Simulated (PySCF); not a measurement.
Gas-phase reaction: GeF3 + GeH3F → 3 H + 2 GeF2

Method: PySCF energies plus ideal-gas RRHO corrections (1 bar). † marks an energy on the PBE0/def2-TZVP geometry and frequencies; other levels use their own. CCSD(T) freezes the core. 6-31G* has spherical d functions here. Open shells (unrestricted): GeF3 (multiplicity 2), H (multiplicity 2); the rest are closed-shell singlets. B3LYP is the form with VWN-RPA correlation. Ge: all electrons, no relativistic terms. GeF3: computed as isolated molecules; such fragments, hydroxides, amides, oligomers or adducts are transient or little studied in the gas. CCSD(T) isn't extrapolated to the basis-set limit; its ΔH°(298 K) is 572.0 kJ in def2-SVP and 598.3 kJ in def2-TZVPP. The harmonic model lacks anharmonicity and excited electronic states, which grow with temperature; levels with a mode under 35 cm⁻¹ are left out.

ΔH° and ΔS° at 298 K: B3LYP/6-31G* 549 kJ, 334 J/K; B3LYP/def2-TZVP† 554 kJ, 334 J/K; BLYP/def2-TZVP† 515 kJ, 334 J/K; CCSD(T)/def2-SVP† 572 kJ, 334 J/K.

Task: With the heat capacities included, give log10 K (1 bar) at 500, 1400, 1600, 2000, 2500 K from B3LYP/6-31G*, B3LYP/def2-TZVP†, BLYP/def2-TZVP†, CCSD(T)/def2-SVP†.

Result: 
```json
[
 {"T (K)": "500", "B3LYP/6-31G*": "-39.7", "B3LYP/def2-TZVP†": "-40.2", "BLYP/def2-TZVP†": "-36.2", "CCSD(T)/def2-SVP†": "-42.1"},
 {"T (K)": "1400", "B3LYP/6-31G*": "-2.1", "B3LYP/def2-TZVP†": "-2.3", "BLYP/def2-TZVP†": "-0.8", "CCSD(T)/def2-SVP†": "-2.9"},
 {"T (K)": "1600", "B3LYP/6-31G*": "0.5", "B3LYP/def2-TZVP†": "0.4", "BLYP/def2-TZVP†": "1.6", "CCSD(T)/def2-SVP†": "-0.2"},
 {"T (K)": "2000", "B3LYP/6-31G*": "4.2", "B3LYP/def2-TZVP†": "4.1", "BLYP/def2-TZVP†": "5.1", "CCSD(T)/def2-SVP†": "3.6"},
 {"T (K)": "2500", "B3LYP/6-31G*": "7.1", "B3LYP/def2-TZVP†": "7.0", "BLYP/def2-TZVP†": "7.8", "CCSD(T)/def2-SVP†": "6.6"}
]
```
